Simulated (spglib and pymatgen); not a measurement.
Film: Na3AlAs2, Ibam (No. 72), a = 6.9284 Å, b = 13.5418 Å, c = 6.1578 Å, α = β = γ = 90.00°.

Substrate: GaAs, F-43m (No. 216), a = b = c = 5.7502 Å, α = β = γ = 90.00°; face (110).

Question: How well do low-index faces of Na3AlAs2 match GaAs (110)? Give a small common cell within about 3 % in length and 1 % in angle.

Answer: Several could match; the one computed here: lattice matching after Zur and McGill, cells up to 250 Å², about 3 % in length and 1 % in angle, strain as put on the film; geometry alone, chemistry at the interface ignored.

```tsv
film face	film meshes	substrate meshes	area (Å²)	side 1 (Å)	side 2 (Å)	angle (°)	strain 1 (%)	strain 2 (%)
(100)	none	–	–	–	–	–	–	–
(010)	5	9	210.4	7.04	29.88	90.0	+1.6	-3.0
(001)	none	–	–	–	–	–	–	–
(110)	none	–	–	–	–	–	–	–
```

GaAs: Coordinates from mp-2534 of the Materials Project (computed, not measured).

Structure: Materials Project mp-8543, relaxed with DFT. Worked out with spglib and pymatgen to 0.01 Å.
